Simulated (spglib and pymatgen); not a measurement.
**YGePd2 in Pnma**

Space group Pnma (No. 62); a = 7.3887 Å, b = 7.0756 Å, c = 5.5786 Å, α = 90.00°, β = 90.00°, γ = 90.00°

```json
[
 {"atom": "Y", "site": "4c", "symmetry": ".m.", "x": "0.0292", "y": "0.2500", "z": "0.6454"},
 {"atom": "Ge", "site": "4c", "symmetry": ".m.", "x": "0.3787", "y": "0.2500", "z": "0.3560"},
 {"atom": "Pd", "site": "8d", "symmetry": "1", "x": "0.1807", "y": "0.0519", "z": "0.0887"}
]
```

### Question
Generate every atomic position in the conventional cell.

### Answer
16 atoms, in fractional coordinates:

| atom | x | y | z |
|---|---|---|---|
| Y | 0.0292 | 0.2500 | 0.6454 |
| Y | 0.4708 | 0.7500 | 0.1454 |
| Y | 0.5292 | 0.2500 | 0.8546 |
| Y | 0.9708 | 0.7500 | 0.3546 |
| Ge | 0.1213 | 0.7500 | 0.8560 |
| Ge | 0.3787 | 0.2500 | 0.3560 |
| Ge | 0.6213 | 0.7500 | 0.6440 |
| Ge | 0.8787 | 0.2500 | 0.1440 |
| Pd | 0.1807 | 0.0519 | 0.0887 |
| Pd | 0.1807 | 0.4481 | 0.0887 |
| Pd | 0.3193 | 0.5519 | 0.5887 |
| Pd | 0.3193 | 0.9481 | 0.5887 |
| Pd | 0.6807 | 0.0519 | 0.4113 |
| Pd | 0.6807 | 0.4481 | 0.4113 |
| Pd | 0.8193 | 0.5519 | 0.9113 |
| Pd | 0.8193 | 0.9481 | 0.9113 |

Coordinates from mp-1207627 of the Materials Project (computed, not measured). (spglib and pymatgen; tolerance 0.01 Å.)
